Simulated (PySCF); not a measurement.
Gas-phase reaction: 2 (CH3)2SiCl2 + 2 SiH4 = 2 CH2Cl2 + 2 Si2H5 + C2H6

Energies from PySCF (xtb for GFN2), thermal terms from the rigid-rotor harmonic-oscillator model, ideal gas at 1 bar. † marks an energy on the PBE0/def2-TZVP geometry and frequencies; other levels use their own. MP2 and CCSD(T) freeze the core. Open shells (unrestricted): Si2H5 (multiplicity 2); the rest are closed-shell singlets. GFN2 has no spin-polarisation term. B3LYP is the form with VWN-RPA correlation. Si2H5: computed as isolated molecules; such fragments, hydroxides, amides, oligomers or adducts are transient or little studied in the gas. MP2 isn't extrapolated to the basis-set limit; its ΔH°(298 K) is 1039.8 kJ in def2-SVP and 1083.8 kJ in def2-TZVPP. CCSD(T) isn't extrapolated to the basis-set limit. The harmonic model lacks anharmonicity and excited electronic states, which grow with temperature; levels with a mode under 35 cm⁻¹ are left out. Internal rotation in (CH3)2SiCl2, Si2H5, C2H6 is treated as a harmonic vibration of one conformer, which makes the entropy rough.

ΔH° and ΔS° at 298 K: B3LYP/def2-TZVP† 991 kJ, 223 J/K; BLYP/def2-TZVP† 952 kJ, 223 J/K; CCSD(T)/def2-SVP† 994 kJ, 223 J/K; GFN2-xTB 820 kJ, 201 J/K; MP2/def2-TZVPP† 1084 kJ, 223 J/K.

Task: With the heat capacities included, give log10 K (1 bar) at 500, 600, 1400, 1600, 1800 K from B3LYP/def2-TZVP†, BLYP/def2-TZVP†, CCSD(T)/def2-SVP†, GFN2-xTB, MP2/def2-TZVPP†.

Result: 
| T (K) | B3LYP/def2-TZVP† | BLYP/def2-TZVP† | CCSD(T)/def2-SVP† | GFN2-xTB | MP2/def2-TZVPP† |
|---|---|---|---|---|---|
| 500 | -91.9 | -87.9 | -92.2 | -75.3 | -101.7 |
| 600 | -74.8 | -71.4 | -75.0 | -61.1 | -82.9 |
| 1400 | -26.0 | -24.5 | -26.1 | -20.6 | -29.4 |
| 1600 | -21.4 | -20.2 | -21.5 | -16.8 | -24.5 |
| 1800 | -17.9 | -16.8 | -18.0 | -13.9 | -20.6 |
